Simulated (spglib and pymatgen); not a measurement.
```yaml
crystal:
  lattice:
    - [4.07631, 0.00000, 0.00000]
    - [-2.03815, 3.53019, 0.00000]
    - [0.00000, 0.00000, 7.35147]
  atoms:
    - { symbol: Sr, position: [0.00000, 0.00000, 0.00000] }
    - { symbol: Mn, position: [0.66667, 0.33333, 0.38768] }
    - { symbol: Mn, position: [0.33333, 0.66667, 0.61232] }
    - { symbol: As, position: [0.66667, 0.33333, 0.71796] }
    - { symbol: As, position: [0.33333, 0.66667, 0.28204] }
```

### Question
Give the reciprocal lattice vectors (with 2π) and the volume of the Brillouin zone.

### Answer
rows in 1/Å:
```
1.5414  0.8899  0.0000
0.0000  1.7798  0.0000
0.0000  0.0000  0.8547
```

Zone volume 2.345 Å⁻³.

### Question
How many irreducible k-points remain of a Γ-centred 6×6×4 mesh, with time reversal?

### Answer
24 of 144.

The structure is the DFT-relaxed one (GGA, GGA+U or r2SCAN) of Materials Project entry mp-4343. By spglib and pymatgen, symprec 0.01 Å.
